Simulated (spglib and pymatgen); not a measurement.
Space group Pnma (No. 62); a = 13.9751 Å, b = 8.2200 Å, c = 6.5625 Å, α = β = γ = 90.00°

```tsv
atom	site	symmetry	x	y	z
Ca	4a	-1	0.0000	0.0000	0.0000
Ca	4c	.m.	0.2282	0.2500	0.5102
Sn	4c	.m.	0.4071	0.2500	0.0855
S	4c	.m.	0.0643	0.2500	0.2621
S	4c	.m.	0.0931	0.7500	0.2244
S	8d	1	0.3310	0.0229	0.2514
```

Primitive lattice vectors (Å):
```
13.9751   0.0000   0.0000
 0.0000   8.2200   0.0000
 0.0000   0.0000   6.5625
```

### Question
Compute the reciprocal basis b1, b2, b3 (a_i·b_j = 2π δ_ij).

### Answer
rows in 1/Å:
```
0.4496  0.0000  0.0000
0.0000  0.7644  0.0000
0.0000  0.0000  0.9574
```

Zone volume 0.3290 Å⁻³.

### Question
How many irreducible k-points remain of a Γ-centred 4×6×8 mesh, with time reversal?

### Answer
60 of 192.

Coordinates from mp-866503 of the Materials Project (computed, not measured). Analysis: spglib and pymatgen, 0.01 Å.
